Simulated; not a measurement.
A set of related cells and their Bader charge of Au.

Cell A: CsAuCl3 (I4/mmm), 10 atoms in the cell, k-point mesh 6×6×6 on the run's own vectors.
```xyz
10
Lattice="7.6234 0.0000 0.0000 0.0000 7.6234 0.0000 -3.8117 -3.8117 5.6529" Properties=species:S:1:pos:R:3 pbc="T T T"
Cs     0.0000     3.8117     2.8264
Cs     3.8117     0.0000     2.8264
Au     3.8117     3.8117     0.0000
Au     0.0000     0.0000     0.0000
Cl     3.8117     3.8117     2.3101
Cl     0.0000     0.0000     3.3428
Cl     5.9613     1.6621     0.0000
Cl     1.6621     5.9613     0.0000
Cl    -2.1496    -2.1496     5.6529
Cl     5.9613     5.9613     0.0000
```

Cell B: CsAuCl3 (cubic perovskite, Pm-3m), 5 atoms in the cell; this is a cell whose start was taken from, or built on, an entry of a structure database, and that this text hasn't matched to a measured one; metallic (partly filled levels) with PBE, k-point mesh 8×8×8 on the run's own vectors.
```
AuCsCl3
1.0
    5.20383     0.00000     0.00000
    0.00000     5.20383     0.00000
    0.00000     0.00000     5.20383
Cs Au Cl
1 1 3
Direct
  0.50000   0.50000   0.50000
  0.00000   0.00000   0.00000
  0.00000   0.00000   0.50000
  0.50000   0.00000   0.00000
  0.00000   0.50000   0.00000
```

All numbers come from an electronic-structure code, plane waves with PAW, the program's default PAW set, cutoff 420 eV. The structures are at rest with PBE; other levels are single points on them. HSE06 runs on coarser k-point meshes. Some cells are metallic or hold partly filled levels, where a hybrid on a coarse mesh is less sure. Neutral cells; Fermi-Dirac smearing of at most 0.05 eV in the solids, energies taken to zero width. The lattices are those relaxed with PBE, so at other levels the solids can be strained, which adds to the spread. No structure search was made; lower ones may exist. The runs are scalar-relativistic, without spin-orbit coupling. A dispersion term ran beside these levels; it doesn't touch the electrons. Electrons of density maxima off the nuclei are shared among the atoms. Mean over the atoms, with the range where they differ; positive means electrons lost.

Q: Predict the Bader charge of Au (e) of each cell with HSE06.

A: 
```csv
system,HSE06
A,0.60 (0.43 to 0.78)
B,0.67
```

With HSE06 the value of B exceeds that of A by 0.07 e.

Q: Does the picture change with the functional?

A: 
```csv
system,PBE
A,0.55 (0.41 to 0.69)
B,0.61
```

With PBE the value of B exceeds that of A by 0.06 e.
